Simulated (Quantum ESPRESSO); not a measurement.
Quantum ESPRESSO run on SnO (P4/nmm, 4 atoms in the cell): self-consistent single point

Computed with PBEsol, GBRV 1.5 ultrasoft (PBESOL) pseudopotentials (plane waves; Quantum ESPRESSO 7.5).

This input was run:

```fortran
&control
   calculation = 'scf'
   outdir = './out'
   pseudo_dir = './'
   tprnfor = .true.
   tstress = .true.
/
&system
   ibrav = 6
   A = 3.781000000
   C = 4.815800000
   nat = 4
   ntyp = 2
   ecutwfc = 40
   ecutrho = 200
   occupations = 'smearing'
   smearing = 'fermi-dirac'
   degauss = 0.00147
/
&electrons
   conv_thr = 1.0e-11
/
ATOMIC_SPECIES
Sn   118.7100  sn_pbesol_v1.4.uspp.F.UPF
O     15.9990  o_pbesol_v1.2.uspp.F.UPF
ATOMIC_POSITIONS crystal
Sn    0.500000000    0.000000000    0.762000000
Sn    0.000000000    0.500000000    0.238000000
O     0.500000000    0.500000000    0.000000000
O     0.000000000    0.000000000    0.000000000
K_POINTS automatic
5 5 3  0 0 0
```

Log, with long lists cut:

```
     G-vector sticks info
     --------------------
     sticks:   dense  smooth     PW     G-vecs:    dense   smooth      PW
     Sum         805     657    193                22133    15885    2547

     bravais-lattice index     =            6
     lattice parameter (alat)  =       7.1451  a.u.
     unit-cell volume          =     464.5991 (a.u.)^3
     number of atoms/cell      =            4
     number of atomic types    =            2
     number of electrons       =        40.00
     number of Kohn-Sham states=           24
     kinetic-energy cutoff     =      40.0000  Ry
     charge density cutoff     =     200.0000  Ry
     scf convergence threshold =      1.0E-11
     mixing beta               =       0.7000
     number of iterations used =            8  plain     mixing
     Exchange-correlation= SLA  PW   PSX  PSC
                           (   1   4  10   8   0   0   0)

     crystal axes: (cart. coord. in units of alat)
               a(1) = (   1.000000   0.000000   0.000000 )
               a(2) = (   0.000000   1.000000   0.000000 )
               a(3) = (   0.000000   0.000000   1.273684 )

     reciprocal axes: (cart. coord. in units 2 pi/alat)
               b(1) = (  1.000000  0.000000  0.000000 )
               b(2) = (  0.000000  1.000000  0.000000 )
               b(3) = (  0.000000  0.000000  0.785124 )

     ./sn_pbesol_v1.4.uspp.F.UPF
     Pseudo is Ultrasoft + core correction, Zval = 14.0
     Using radial grid of  891 points,  6 beta functions with:
     Q(r) pseudized with  8 coefficients,  rinner =    1.350   1.350   1.350
                                                       1.350   1.350

     ./o_pbesol_v1.2.uspp.F.UPF
     Pseudo is Ultrasoft + core correction, Zval =  6.0
     Using radial grid of  737 points,  5 beta functions with:
     Q(r) pseudized with  8 coefficients,  rinner =    0.900   0.900   0.900
                                                       0.900   0.900

     atomic species   valence    mass     pseudopotential
     Sn               14.00   118.71000     Sn( 1.00)
     O                 6.00    15.99900     O ( 1.00)

     16 Sym. Ops., with inversion, found ( 8 have fractional translation)

   Cartesian axes

     site n.     atom                  positions (alat units)
         1        Sn     tau(   1) = (   0.5000000   0.0000000   0.9705474  )
         2        Sn     tau(   2) = (   0.0000000   0.5000000   0.3031368  )
         3        O      tau(   3) = (   0.5000000   0.5000000   0.0000000  )
         4        O      tau(   4) = (   0.0000000   0.0000000   0.0000000  )

     number of k points=    12  Fermi-Dirac smearing, width (Ry)=  0.0015
                       cart. coord. in units 2pi/alat
        k(    1) = (   0.0000000   0.0000000   0.0000000), wk =   0.0266667
        k(    2) = (   0.0000000   0.0000000   0.2617080), wk =   0.0533333
        k(    3) = (   0.0000000   0.2000000   0.0000000), wk =   0.1066667
   [... 9 lines left out ...]

     Dense  grid:    22133 G-vectors     FFT dimensions: (  36,  36,  45)

     Smooth grid:    15885 G-vectors     FFT dimensions: (  30,  30,  40)

     Initial potential from superposition of free atoms

     starting charge      37.9999, renormalised to      40.0000

     Self-consistent Calculation

     iteration #  1     ecut=    40.00 Ry     beta= 0.70
     Davidson diagonalization with overlap
     ethr =  1.00E-02,  avg # of iterations =  3.6

     total energy              =    -381.91732171 Ry
     estimated scf accuracy    <       1.27345083 Ry

     iteration #  2     ecut=    40.00 Ry     beta= 0.70
     Davidson diagonalization with overlap
     ethr =  3.18E-03,  avg # of iterations =  2.0

     total energy              =    -382.18402544 Ry
     estimated scf accuracy    <       0.59041645 Ry

     iteration #  3     ecut=    40.00 Ry     beta= 0.70
     Davidson diagonalization with overlap
     ethr =  1.48E-03,  avg # of iterations =  2.1

     total energy              =    -382.33362191 Ry
     estimated scf accuracy    <       0.20422889 Ry

   [... 7 blocks of this kind left out ...]

     iteration # 11     ecut=    40.00 Ry     beta= 0.70
     Davidson diagonalization with overlap
     ethr =  2.06E-12,  avg # of iterations =  4.2

     total energy              =    -382.36787425 Ry
     estimated scf accuracy    <          1.0E-10 Ry

     iteration # 12     ecut=    40.00 Ry     beta= 0.70
     Davidson diagonalization with overlap
     ethr =  2.51E-13,  avg # of iterations =  3.2

     End of self-consistent calculation

          k = 0.0000 0.0000 0.0000 (  1987 PWs)   bands (ev):

   -11.8818 -11.4016 -11.4016 -11.4011 -11.3481 -11.3419 -11.2888 -11.2879
   -11.2616 -11.2616 -10.2273  -7.3651   2.2784   3.3532   3.6500   3.6500
     6.5397   6.8541   6.8541  10.1684  12.2532  14.4166  14.8388  14.8388

          k = 0.0000 0.0000 0.2617 (  1974 PWs)   bands (ev):

   -11.8681 -11.4150 -11.3784 -11.3784 -11.3363 -11.3288 -11.3021 -11.2998
   -11.2878 -11.2878 -10.1960  -7.3656   0.9683   3.7377   3.7377   5.7967
     6.4869   6.8415   6.8415   8.9728  11.7001  13.3219  13.3219  14.1350

   [... 10 blocks of this kind left out ...]

     the Fermi energy is    10.3494 ev

!    total energy              =    -382.36787425 Ry
     estimated scf accuracy    <          8.7E-12 Ry
     smearing contrib. (-TS)   =      -0.00000010 Ry
     internal energy E=F+TS    =    -382.36787415 Ry

     The total energy is F=E-TS. E is the sum of the following terms:
     one-electron contribution =    -148.26355618 Ry
     hartree contribution      =     103.13532185 Ry
     xc contribution           =     -99.66880918 Ry
     ewald contribution        =    -237.57083064 Ry

     convergence has been achieved in  12 iterations

     Forces acting on atoms (cartesian axes, Ry/au):

     atom    1 type  1   force =     0.00000000    0.00000000   -0.01328996
     atom    2 type  1   force =     0.00000000    0.00000000    0.01328996
     atom    3 type  2   force =     0.00000000    0.00000000    0.00000000
     atom    4 type  2   force =     0.00000000    0.00000000    0.00000000

     Total force =     0.018795     Total SCF correction =     0.000022

          total   stress  (Ry/bohr**3)                   (kbar)     P=       18.24
   0.00014419   0.00000000   0.00000000           21.21        0.00        0.00
   0.00000000   0.00014419   0.00000000            0.00       21.21        0.00
   0.00000000   0.00000000   0.00008354            0.00        0.00       12.29

   JOB DONE.
```

The run converged in 12 iterations.

The starting cell has typed, rounded lattice constants, without a prior relaxation at this level. Its lattice was rescaled by up to half a per cent.
